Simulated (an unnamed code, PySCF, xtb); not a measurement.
Isomers of C3H6O2: 1 is CCC(=O)O, 2 is CCOC=O; one conformer of each (the lowest of an xTB search), B3LYP-D3(BJ)/def2-TZVP minima.
Isomer 1 (charge 0, multiplicity 1, Z-matrix in Å and degrees):
```
C
H 1 1.0935
H 1 1.0935 2 105.43
C 1 1.5069 2 107.33 3 114.19
O 4 1.2030 1 126.17 2 123.55
O 4 1.3558 5 122.34 1 180.00
H 6 0.9700 4 106.89 5 0.00
C 1 1.5211 2 111.58 3 -121.30
H 8 1.0897 1 111.03 2 -61.42
H 8 1.0897 9 107.47 1 121.61
H 8 1.0904 9 108.45 10 117.06
```
Isomer 2 (charge 0, multiplicity 1):
```xyz
11

C     -1.3358    -0.0885    -0.3272
C     -0.2838    -0.0459     0.7612
O      0.9458    -0.6841     0.3292
C      1.8021     0.0669    -0.3703
O      1.6570     1.2194    -0.6711
H     -2.2705     0.3307     0.0506
H     -1.5241    -1.1153    -0.6434
H     -1.0236     0.4972    -1.1911
H     -0.5876    -0.6182     1.6356
H     -0.0591     0.9778     1.0574
H      2.6797    -0.5400    -0.6309
```

No zero-point or thermal terms.

Frozen-core correlation. Rows in 6-31G* carry no dispersion term and start afresh at each structure (6-31G* with six Cartesian d functions). MP2/6-31G* freezes PySCF's default core.

The values were computed with the unnamed code (Gaussian basis) for Hartree–Fock, density functionals and correlated methods; PySCF for 6-31G* rows, the dispersion terms; xtb for the GFN methods. Values without a source in brackets are computed.

```csv
level,electronic energy of isomer 2 less that of isomer 1 (kcal/mol)
GFN2-xTB,7.66
HF/6-31G*,11.36
BLYP/def2-TZVPP,[?]
revPBE/def2-TZVPP,13.87
BHLYP-D4/def2-TZVPP,14.30
CAM-B3LYP/def2-TZVPP,13.97
wB97X-V/def2-TZVPP,14.36
MP2/6-31G*,11.33
CCSD(T)/cc-pVTZ,14.19
```

What belongs in the gaps?


- BLYP/def2-TZVPP, electronic energy of isomer 2 less that of isomer 1 (kcal/mol): 12.37

The unnamed code is a first-principles code.
